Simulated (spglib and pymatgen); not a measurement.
```cif
data_Fe2Mo2O14Sr6
_chemical_formula_sum 'Sr6 Fe2 Mo2 O14'
_space_group_name_H-M_alt 'I4mm'
_space_group_IT_number 107
_space_group_name_Hall 'I 4 -2'
_cell_length_a 4.03661
_cell_length_b 4.03661
_cell_length_c 20.70713
_cell_angle_alpha 90.000
_cell_angle_beta 90.000
_cell_angle_gamma 90.000
loop_
_atom_site_label
_atom_site_type_symbol
_atom_site_symmetry_multiplicity
_atom_site_Wyckoff_symbol
_atom_site_fract_x
_atom_site_fract_y
_atom_site_fract_z
_atom_site_occupancy
Sr1 Sr 2 a 0.00000 0.00000 0.68600 1
Sr2 Sr 2 a 0.00000 0.00000 0.32050 1
Sr3 Sr 2 a 0.00000 0.00000 0.48720 1
Fe1 Fe 2 a 0.00000 0.00000 0.89620 1
Mo1 Mo 2 a 0.00000 0.00000 0.09680 1
O1 O 2 a 0.00000 0.00000 0.80100 1
O2 O 2 a 0.00000 0.00000 0.19270 1
O3 O 4 b 0.00000 0.50000 0.40650 1
O4 O 4 b 0.00000 0.50000 0.09980 1
O5 O 2 a 0.00000 0.00000 0.00700 1
```

**Question.** What layers does a cut along (110) meet, and what is the surface unit cell?

**Answer.** Surface mesh 5.709 Å × 10.740 Å, angle 105.4°, area 59.10 Å². The stacking repeats (up to a lateral shift) every 2.854 Å. Layers (atoms within 0.1 Å grouped), per mesh:

```json
[
 {"layer": "1", "height (Å)": "0.00", "atoms": "O4", "formal charge": "-8", "gap to next (Å)": "1.43"},
 {"layer": "2", "height (Å)": "1.43", "atoms": "Fe Mo O3 Sr3", "formal charge": "+8", "gap to next (Å)": "1.43"}
]
```

With formal charges Sr +2, Fe +2, Mo +6, O -2: every repeat unit of whole layers carries a dipole, Tasker type III (polar); the ideal cut needs charge compensation.

Coordinates from mp-1218421 of the Materials Project (computed, not measured). Analysis: spglib and pymatgen, 0.01 Å.
